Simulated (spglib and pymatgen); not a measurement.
Na3(CuO2)2 in P2₁/c

Space group P2₁/c (No. 14); a = 5.651 Å, b = 11.019 Å, c = 8.146 Å, α = 90.00°, β = 112.17°, γ = 90.00°

```csv
atom,site,symmetry,x,y,z
Na,4e,1,0.1387,0.3978,0.4510
Na,4e,1,0.1033,0.7977,0.3771
Na,4e,1,0.1031,0.0786,0.3794
Cu,4e,1,0.5025,0.3269,0.2623
Cu,4e,1,0.5314,0.0755,0.2721
O,4e,1,0.2805,0.1995,0.2271
O,4e,1,0.2729,0.9536,0.2099
O,4e,1,0.2391,0.7105,0.1748
O,4e,1,0.2393,0.4417,0.1948
```

Question: Generate every atomic position in the conventional cell.

Answer: 36 atoms, in fractional coordinates:

```csv
atom,x,y,z
Na,0.1387,0.1022,0.9510
Na,0.1387,0.3978,0.4510
Na,0.8613,0.6022,0.5490
Na,0.8613,0.8978,0.0490
Na,0.1033,0.7023,0.8771
Na,0.1033,0.7977,0.3771
Na,0.8967,0.2023,0.6229
Na,0.8967,0.2977,0.1229
Na,0.1031,0.0786,0.3794
Na,0.1031,0.4214,0.8794
Na,0.8969,0.5786,0.1206
Na,0.8969,0.9214,0.6206
Cu,0.4975,0.6731,0.7377
Cu,0.4975,0.8269,0.2377
Cu,0.5025,0.1731,0.7623
Cu,0.5025,0.3269,0.2623
Cu,0.4686,0.5755,0.2279
Cu,0.4686,0.9245,0.7279
Cu,0.5314,0.0755,0.2721
Cu,0.5314,0.4245,0.7721
O,0.2805,0.1995,0.2271
O,0.2805,0.3005,0.7271
O,0.7195,0.6995,0.2729
O,0.7195,0.8005,0.7729
O,0.2729,0.5464,0.7099
O,0.2729,0.9536,0.2099
O,0.7271,0.0464,0.7901
O,0.7271,0.4536,0.2901
O,0.2391,0.7105,0.1748
O,0.2391,0.7895,0.6748
O,0.7609,0.2105,0.3252
O,0.7609,0.2895,0.8252
O,0.2393,0.0583,0.6948
O,0.2393,0.4417,0.1948
O,0.7607,0.5583,0.8052
O,0.7607,0.9417,0.3052
```

Coordinates from mp-559817 of the Materials Project (computed, not measured). Analysis: spglib and pymatgen, 0.01 Å.
